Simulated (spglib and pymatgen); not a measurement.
## NdAsRuO: a form to analyse

An unreduced description of a crystal follows.

```
NdAsRuO
1.0
    3.72284    -0.69840     1.65757
    2.01449    -5.80867    -6.97186
    5.51824     0.97494    -1.66978
As Nd O Ru
2 2 2 2
Direct
  0.50483   0.00442   0.66860
  0.19263   0.69222   0.48080
  0.98567   0.48526   0.18776
  0.71179   0.21138   0.96164
  0.34873   0.34832   0.32470
  0.34873   0.34832   0.82470
  0.84873   0.84832   0.82470
  0.84873   0.84832   0.32470
```

Find the space group, the conventional cell and the occupied Wyckoff positions.

Tetragonal, point group 4/mmm, Pearson symbol tP8; the primitive cell holds 8 atoms. Sites, in one of the equivalent choices of origin:

Space group P4/nmm, origin choice 1 (No. 129); a = b = 4.135 Å, c = 8.325 Å, α = β = γ = 90.00°

| atom | site | symmetry | x | y | z |
|---|---|---|---|---|---|
| Nd | 2c | 4mm | 0.5000 | 0.0000 | 0.3631 |
| As | 2c | 4mm | 0.0000 | 0.5000 | 0.1561 |
| Ru | 2a | -4m2 | 0.0000 | 0.0000 | 0.0000 |
| O | 2b | -4m2 | 0.5000 | 0.5000 | 0.5000 |

Coordinates from mp-1080453 of the Materials Project (computed, not measured). (spglib and pymatgen; tolerance 0.01 Å.)
